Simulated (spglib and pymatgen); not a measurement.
# Ga₂NiCl₈ structure problem

Space group C2/c (No. 15); a = 17.016 Å, b = 7.855 Å, c = 11.616 Å, α = 90.00°, β = 130.65°, γ = 90.00°

```json
[
 {"atom": "Ga", "site": "8f", "symmetry": "1", "x": "0.0840", "y": "0.2439", "z": "0.5334"},
 {"atom": "Ni", "site": "4e", "symmetry": "2", "x": "0.0000", "y": "0.0020", "z": "0.2500"},
 {"atom": "Cl", "site": "8f", "symmetry": "1", "x": "0.1506", "y": "0.0127", "z": "0.5147"},
 {"atom": "Cl", "site": "8f", "symmetry": "1", "x": "0.1582", "y": "0.5249", "z": "0.0560"},
 {"atom": "Cl", "site": "8f", "symmetry": "1", "x": "0.4164", "y": "0.2728", "z": "0.2773"},
 {"atom": "Cl", "site": "8f", "symmetry": "1", "x": "0.0723", "y": "0.2162", "z": "0.1936"}
]
```

Question: With the formal charges Ga +3, Ni +2, Cl -1, give the electrostatic site potentials and the Ewald energy per formula unit.

Answer: Ewald energy -128.10 eV per Ga2NiCl8 (-12360 kJ/mol). Potentials: Ga (8f) -22.68 V, Ni (4e) -15.15 V, Cl (8f at 0.151, 0.013, 0.515) 11.49 V, Cl (8f at 0.158, 0.525, 0.056) 9.46 V, Cl (8f at 0.416, 0.273, 0.277) 11.14 V, Cl (8f at 0.072, 0.216, 0.194) 12.82 V (zero of potential: the cell average). This is the point-charge term alone, without repulsion, polarisation or covalency.

Structure: Materials Project mp-580999, relaxed with DFT. By spglib and pymatgen, symprec 0.01 Å.
